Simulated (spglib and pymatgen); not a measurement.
YCoGe2 in Cmcm

Space group Cmcm (No. 63); a = 4.1346 Å, b = 16.4474 Å, c = 4.1171 Å, α = β = γ = 90.00°

```json
[
 {"atom": "Y", "site": "4c", "symmetry": "m2m", "x": "0.0000", "y": "0.1098", "z": "0.7500"},
 {"atom": "Co", "site": "4c", "symmetry": "m2m", "x": "0.0000", "y": "0.6813", "z": "0.2500"},
 {"atom": "Ge", "site": "4c", "symmetry": "m2m", "x": "0.0000", "y": "0.5451", "z": "0.2500"},
 {"atom": "Ge", "site": "4c", "symmetry": "m2m", "x": "0.0000", "y": "0.2504", "z": "0.2500"}
]
```

Problem. Do the factor-group analysis of the Γ-point phonons.

Solution. Point group mmm, 8 atoms in the primitive cell, 24 modes. Γ = 4Ag + 4B1g + 4B3g + 4B1u + 4B2u + 4B3u. Acoustic: B1u + B2u + B3u. IR active: 3B1u + 3B2u + 3B3u. Raman active: 4Ag + 4B1g + 4B3g. Silent: none. (Labels as in phonopy's character tables, standard setting.)

The structure is the DFT-relaxed one (GGA, GGA+U or r2SCAN) of Materials Project entry mp-1078645. Analysis: spglib and pymatgen, 0.01 Å.
